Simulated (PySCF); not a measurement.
Gas-phase reaction: 3 H3SiNH2 + 2 HSiNH2 ⇌ trisilylamine + 2 SiH2(NH2)2

Computed with PySCF and rigid-rotor harmonic-oscillator thermochemistry at 1 bar. † marks an energy on the PBE0/def2-TZVP geometry and frequencies; other levels use their own. CCSD(T) freezes the core. All species are closed-shell singlets. No R ln 2 is added for the mirror-image form of SiH2(NH2)2. H3SiNH2, HSiNH2, SiH2(NH2)2: computed as isolated molecules; such fragments, hydroxides, amides, oligomers or adducts are transient or little studied in the gas. CCSD(T) isn't extrapolated to the basis-set limit. The harmonic model lacks anharmonicity and excited electronic states, which grow with temperature; levels with a mode under 35 cm⁻¹ are left out. Internal rotation in H3SiNH2, HSiNH2, trisilylamine, SiH2(NH2)2 is treated as a harmonic vibration of one conformer, which makes the entropy rough.

ΔH° and ΔS° at 298 K: CCSD(T)/def2-SVP† -409 kJ, -338 J/K; PBE/def2-SVP -392 kJ, -325 J/K; PBE/def2-TZVP† -412 kJ, -338 J/K; PBE0/def2-TZVP -448 kJ, -338 J/K.

With the heat capacities included, give log10 K (1 bar) at 500, 600, 1200, 1400, 1600 K from CCSD(T)/def2-SVP†, PBE/def2-SVP, PBE/def2-TZVP†, PBE0/def2-TZVP.


```tsv
T (K)	CCSD(T)/def2-SVP†	PBE/def2-SVP	PBE/def2-TZVP†	PBE0/def2-TZVP
500	25.2	24.1	25.5	29.3
600	18.2	17.3	18.4	21.6
1200	1.0	0.9	1.1	2.7
1400	-1.4	-1.3	-1.3	0.1
1600	-3.1	-2.9	-3.0	-1.8
```
